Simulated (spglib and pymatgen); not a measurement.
**CoRuS$_{4}$: a form to analyse**

```yaml
crystal:
  lattice:
    - [5.56853, 0.00000, 0.00000]
    - [0.00000, 5.60228, 0.00000]
    - [-0.05107, 0.00000, 5.61380]
  atoms:
    - { symbol: Co, position: [0.50000, 0.50000, 0.00000] }
    - { symbol: Co, position: [0.50000, 0.00000, 0.50000] }
    - { symbol: Ru, position: [0.00000, 0.50000, 0.50000] }
    - { symbol: Ru, position: [0.00000, 0.00000, 0.00000] }
    - { symbol: S, position: [0.11662, 0.11062, 0.38900] }
    - { symbol: S, position: [0.88338, 0.88938, 0.61100] }
    - { symbol: S, position: [0.88338, 0.61062, 0.11100] }
    - { symbol: S, position: [0.11662, 0.38938, 0.88900] }
    - { symbol: S, position: [0.39199, 0.88586, 0.88840] }
    - { symbol: S, position: [0.60801, 0.11414, 0.11160] }
    - { symbol: S, position: [0.60801, 0.38586, 0.61160] }
    - { symbol: S, position: [0.39199, 0.61414, 0.38840] }
```

Problem. Give it as an XYZ file.

Solution. 
```xyz
12
Lattice="5.5685 0.0000 0.0000 0.0000 5.6023 0.0000 -0.0511 0.0000 5.6138" Properties=species:S:1:pos:R:3 pbc="T T T"
Co     2.7843     2.8011     0.0000
Co     2.7587     0.0000     2.8069
Ru    -0.0255     2.8011     2.8069
Ru     0.0000     0.0000     0.0000
S      0.6295     0.6197     2.1838
S      4.8879     4.9826     3.4300
S      4.9135     3.4209     0.6231
S      0.6040     2.1814     4.9907
S      2.1374     4.9628     4.9873
S      3.3800     0.6394     0.6265
S      3.3545     2.1617     3.4334
S      2.1630     3.4406     2.1804
```

Structure: Materials Project mp-1226040, relaxed with DFT. Analysis: spglib and pymatgen, 0.01 Å.
